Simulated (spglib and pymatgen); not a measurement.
Simulated powder pattern, Cu Kα1, λ = 1.54056 Å (kinematic, ideal powder, no thermal factors, no anomalous dispersion; the 14 strongest lines at most, above 1 %, up to 2θ = 90°):

| 2θ (°) | I/Imax (%) |
|---|---|
| 23.85 | 25 |
| 25.61 | 80 |
| 26.27 | 69 |
| 31.35 | 73 |
| 32.54 | 65 |
| 33.25 | 67 |
| 33.29 | 66 |
| 34.18 | 91 |
| 35.28 | 100 |
| 36.98 | 75 |
| 37.06 | 75 |
| 39.77 | 38 |
| 54.54 | 24 |
| 59.12 | 53 |

**Question.** To which candidate does the pattern belong?
(A) Er5(SiSb)2, Cmce (No. 64), a = 14.9094 Å, b = 7.7660 Å, c = 7.7866 Å, α = β = γ = 90.00°
(B) Er2Si5Ru3, Ibam (No. 72), a = 9.5450 Å, b = 12.0852 Å, c = 5.5467 Å, α = β = γ = 90.00°
(C) Tb5(SiSb)2, Cmce (No. 64), a = 15.1497 Å, b = 7.8761 Å, c = 7.9030 Å, α = β = γ = 90.00°
(D) Y5(SiSb)2, Cmce (No. 64), a = 15.1288 Å, b = 7.8798 Å, c = 7.8943 Å, α = β = γ = 90.00°

**Answer.** A, Er5(SiSb)2, Cmce (No. 64), a = 14.9094 Å, b = 7.7660 Å, c = 7.7866 Å, α = β = γ = 90.00°

Other candidates: Er2Si5Ru3, DFT-relaxed, Materials Project mp-8808; Tb5(SiSb)2, DFT-relaxed, Materials Project mp-1208415; Y5(SiSb)2, DFT-relaxed, Materials Project mp-1207727.

The structure is the DFT-relaxed one (GGA, GGA+U or r2SCAN) of Materials Project entry mp-1213158. Worked out with spglib and pymatgen to 0.01 Å.
